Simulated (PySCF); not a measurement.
Gas-phase reaction: SiHF3 = SiHF + F2

Computed with PySCF (xtb for GFN2) and rigid-rotor harmonic-oscillator thermochemistry at 1 bar. † marks an energy on the PBE0/def2-TZVP geometry and frequencies; other levels use their own. MP2 freezes the core. All species are closed-shell singlets. SiHF: computed as isolated molecules; such fragments, hydroxides, amides, oligomers or adducts are transient or little studied in the gas. MP2 isn't extrapolated to the basis-set limit.

```tsv
level	ΔH°(298 K), kJ
GFN2-xTB	876
HF/def2-TZVP†	1095
MP2/def2-SVP†	1029
PBE/def2-SVP	?
PBE/def2-TZVP†	975
PBE0/def2-SVP†	?
PBE0/def2-TZVP	1024
LDA/def2-TZVP†	?
ωB97M-V/def2-TZVP†	?
ωB97X-V/def2-TZVP†	1032
```

Fill in the missing entries.


- PBE/def2-SVP, ΔH°(298 K), kJ: 940
- PBE0/def2-SVP†, ΔH°(298 K), kJ: 981
- LDA/def2-TZVP†, ΔH°(298 K), kJ: 1037
- ωB97M-V/def2-TZVP†, ΔH°(298 K), kJ: 1025
